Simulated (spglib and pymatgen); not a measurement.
Space group P4₂/mnm (No. 136); a = b = 7.7935 Å, c = 8.0854 Å, α = β = γ = 90.00°

```
atom  site  symmetry       x       y       z
----  ----  --------  ------  ------  ------
Rb      4d      -4..  0.0000  0.5000  0.2500
Cu      2a      m.mm  0.0000  0.0000  0.0000
H       8j       ..m  0.0732  0.0732  0.3171
Cl      4g      m.2m  0.2080  0.2080  0.5000
Cl      4f      m.2m  0.2062  0.2062  0.0000
O       4e      2.mm  0.0000  0.0000  0.2444
```

Q: Compute the powder pattern for Cu Kα1 radiation (λ = 1.54056 Å).

A: Simulated powder pattern, Cu Kα1, λ = 1.54056 Å (kinematic, ideal powder, no thermal factors, no anomalous dispersion; the 30 strongest lines at most, above 1 %, up to 2θ = 90°):

| 2θ (°) | d (Å) | I/Imax (%) | hkl |
|---|---|---|---|
| 15.78 | 5.611 | 37 | (101) |
| 16.07 | 5.511 | 8.9 | (110) |
| 22.80 | 3.897 | 39 | (200) |
| 25.54 | 3.485 | 15 | (210) |
| 27.34 | 3.260 | 97 | (112) |
| 27.85 | 3.201 | 19 | (211) |
| 31.87 | 2.806 | 99 | (202) |
| 32.47 | 2.755 | 100 | (220) |
| 33.93 | 2.640 | 11 | (212) |
| 36.43 | 2.465 | 9.2 | (310) |
| 42.36 | 2.132 | 6.0 | (213) |
| 42.94 | 2.104 | 41 | (312) |
| 43.29 | 2.088 | 6.0 | (321) |
| 44.80 | 2.021 | 22 | (004) |
| 46.57 | 1.948 | 27 | (400) |
| 50.84 | 1.794 | 9.0 | (204) |
| 52.46 | 1.743 | 16 | (420) |
| 53.47 | 1.712 | 8.1 | (412) |
| 54.85 | 1.672 | 23 | (332) |
| 56.41 | 1.630 | 36 | (224) |
| 57.54 | 1.600 | 17 | (422) |
| 65.20 | 1.430 | 21 | (512) |
| 66.61 | 1.403 | 17 | (404) |
| 67.99 | 1.378 | 6.5 | (440) |
| 71.41 | 1.320 | 12 | (424) |
| 72.09 | 1.309 | 6.5 | (116) |
| 74.43 | 1.274 | 6.7 | (206) |
| 77.38 | 1.232 | 6.8 | (620) |
| 81.31 | 1.182 | 6.8 | (316) |
| 85.16 | 1.138 | 7.0 | (444) |

Coordinates from mp-24559 of the Materials Project (computed, not measured). (spglib and pymatgen; tolerance 0.01 Å.)
